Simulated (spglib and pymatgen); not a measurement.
MnSi$_{2}$Ni in P2₁

Space group P2₁ (No. 4); a = 4.5091 Å, b = 4.5026 Å, c = 4.5198 Å, α = γ = 90.00°, β = 90.88°

```
atom  site  symmetry       x       y       z
----  ----  --------  ------  ------  ------
Mn      2a         1  0.6377  0.3564  0.3906
Si      2a         1  0.3460  0.6607  0.0947
Si      2a         1  0.1518  0.3437  0.5865
Ni      2a         1  0.1417  0.1392  0.1055
```

What layers does a cut along (011) meet, and what is the surface unit cell?

Surface mesh 4.509 Å × 6.380 Å, angle 90.6°, area 28.77 Å². The stacking repeats (up to a lateral shift) every 3.190 Å. Layers (atoms within 0.1 Å grouped), per mesh:

| layer | height (Å) | atoms | gap to next (Å) |
|---|---|---|---|
| 1 | 0.01 | Mn Si | 0.57 |
| 2 | 0.58 | Si | 0.43 |
| 3 | 1.02 | Si | 0.59 |
| 4 | 1.61 | Ni Si | 0.69 |
| 5 | 2.29 | Mn | 0.22 |
| 6 | 2.51 | Ni | 0.69 |

Structure: Materials Project mp-1221554, relaxed with DFT. Worked out with spglib and pymatgen to 0.01 Å.
